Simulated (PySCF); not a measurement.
Gas-phase reaction: SiCl3 + 2 H ⇌ SiH2Cl + Cl2

Method: PySCF energies plus ideal-gas RRHO corrections (1 bar). † marks an energy on the PBE0/def2-TZVP geometry and frequencies. MP2 freezes the core. Open shells (unrestricted): SiCl3 (multiplicity 2), H (multiplicity 2), SiH2Cl (multiplicity 2); the rest are closed-shell singlets. SiH2Cl: computed as isolated molecules; such fragments, hydroxides, amides, oligomers or adducts are transient or little studied in the gas. MP2 isn't extrapolated to the basis-set limit; its ΔH°(298 K) is -24.8 kJ in def2-SVP and -40.1 kJ in def2-TZVPP. The harmonic model lacks anharmonicity and excited electronic states, which grow with temperature; levels with a mode under 35 cm⁻¹ are left out.

```tsv
level	ΔE electronic, kJ	ΔH°(298 K), kJ	ΔS°(298 K), J/K	ΔG°(1200 K), kJ
M06-2X/def2-TZVP†	-101	-75	-64	21
MP2/def2-SVP†	-50	-25	-64	72
PBE0/def2-SVP†	-83	-58	-64	39
ωB97M-V/def2-TZVP†	-106	-80	-64	16
ωB97X-V/def2-TZVP†	-107	-82	-64	15
```
ΔH° is lowest at ωB97X-V/def2-TZVP† and highest at MP2/def2-SVP†. No reference value is set beside these.
